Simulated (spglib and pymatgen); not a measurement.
Simulated powder pattern, Cu Kα1, λ = 1.54056 Å (kinematic, ideal powder, no thermal factors, no anomalous dispersion; the 14 strongest lines at most, above 1 %, up to 2θ = 90°):

```
2θ (°)  I/Imax (%)
------  ----------
23.35           10
30.31           20
34.14          100
34.87           38
39.15           27
41.95           29
43.34           27
49.41           12
55.19           10
55.65           19
59.81           15
61.89           18
71.62           12
73.60           11
```

Problem. Which structure gives this pattern?
(A) TbGePd, Imm2 (No. 44), a = 4.4265 Å, b = 21.1751 Å, c = 7.6466 Å, α = β = γ = 90.00°
(B) Tb2Fe17C3, R-3m, hexagonal axes (No. 166), a = b = 8.6475 Å, c = 12.4979 Å, α = β = 90.00°, γ = 120.00°
(C) Tb2Al3Ge4, Cmce (No. 64), a = 6.0309 Å, b = 14.8458 Å, c = 7.9157 Å, α = β = γ = 90.00°
(D) TbFeGe2, Cmcm (No. 63), a = 4.1724 Å, b = 16.3165 Å, c = 4.3042 Å, α = β = γ = 90.00°

Solution. D, TbFeGe2, Cmcm (No. 63), a = 4.1724 Å, b = 16.3165 Å, c = 4.3042 Å, α = β = γ = 90.00°

Other candidates: TbGePd, DFT-relaxed, Materials Project mp-1189420; Tb2Al3Ge4, DFT-relaxed, Materials Project mp-1105661; Tb2Fe17C3, DFT-relaxed, Materials Project mp-1191539.

The structure is the DFT-relaxed one (GGA, GGA+U or r2SCAN) of Materials Project entry mp-1078707. Worked out with spglib and pymatgen to 0.01 Å.
